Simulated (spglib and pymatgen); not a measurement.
# GdMgIn in P-62m

```cif
data_Gd3In3Mg3
_chemical_formula_sum 'Gd3 Mg3 In3'
_space_group_name_H-M_alt 'P-62m'
_space_group_IT_number 189
_space_group_name_Hall 'P -6 -2'
_cell_length_a 7.55862
_cell_length_b 7.55862
_cell_length_c 4.70268
_cell_angle_alpha 90.000
_cell_angle_beta 90.000
_cell_angle_gamma 120.000
loop_
_atom_site_label
_atom_site_type_symbol
_atom_site_symmetry_multiplicity
_atom_site_Wyckoff_symbol
_atom_site_fract_x
_atom_site_fract_y
_atom_site_fract_z
_atom_site_occupancy
Gd1 Gd 3 f 0.00000 0.43465 0.00000 1
Mg1 Mg 3 g 0.24132 0.24132 0.50000 1
In1 In 2 d 0.33333 0.66667 0.50000 1
In2 In 1 a 0.00000 0.00000 0.00000 1
```

Task: Decompose the zone-centre vibrations into irreducible representations and say which are IR or Raman active.

Result: Point group -6m2, 9 atoms in the primitive cell, 27 modes. Γ = 2A1' + 2A2' + 7E' + A1'' + 4A2'' + 2E''. Acoustic: E' + A2''. IR active: 6E' + 3A2''. Raman active: 2A1' + 6E' + 2E''. Silent: 2A2' + A1''. (Labels as in phonopy's character tables, standard setting.)

The structure is the DFT-relaxed one (GGA, GGA+U or r2SCAN) of Materials Project entry mp-1101056. By spglib and pymatgen, symprec 0.01 Å.
